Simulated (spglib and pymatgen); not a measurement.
## Ca6Sn2NF: a form to analyse

Space group Fm-3m (No. 225); a = b = c = 9.844 Å, α = β = γ = 90.00°

```csv
atom,site,symmetry,x,y,z
Ca,24e,4m.m,0.0000,0.0000,0.2407
Sn,8c,-43m,0.2500,0.2500,0.2500
N,4a,m-3m,0.0000,0.0000,0.0000
F,4b,m-3m,0.5000,0.5000,0.5000
```

Q: List the strongest reflections for Cu Kα radiation (λ = 1.54184 Å).

A: Simulated powder pattern, Cu Kα, λ = 1.54184 Å (kinematic, ideal powder, no thermal factors, no anomalous dispersion; the 30 strongest lines at most, above 1 %, up to 2θ = 90°):

| 2θ (°) | d (Å) | I/Imax (%) | hkl |
|---|---|---|---|
| 18.02 | 4.922 | 18 | (200) |
| 25.60 | 3.480 | 43 | (220) |
| 31.48 | 2.842 | 100 | (222) |
| 36.51 | 2.461 | 65 | (400) |
| 41.00 | 2.201 | 11 | (420) |
| 45.12 | 2.009 | 18 | (422) |
| 52.59 | 1.740 | 42 | (440) |
| 56.05 | 1.641 | 5.9 | (442)+(600) |
| 59.38 | 1.556 | 8.3 | (620) |
| 62.60 | 1.484 | 37 | (622) |
| 65.72 | 1.421 | 13 | (444) |
| 68.77 | 1.365 | 2.5 | (640) |
| 71.76 | 1.315 | 9.1 | (642) |
| 77.59 | 1.230 | 5.9 | (800) |
| 80.45 | 1.194 | 3.7 | (820)+(644) |
| 83.29 | 1.160 | 4.3 | (822)+(660) |
| 86.12 | 1.129 | 15 | (662) |
| 88.93 | 1.101 | 17 | (840) |

Structure: Materials Project mp-989590, relaxed with DFT. Analysis: spglib and pymatgen, 0.01 Å.
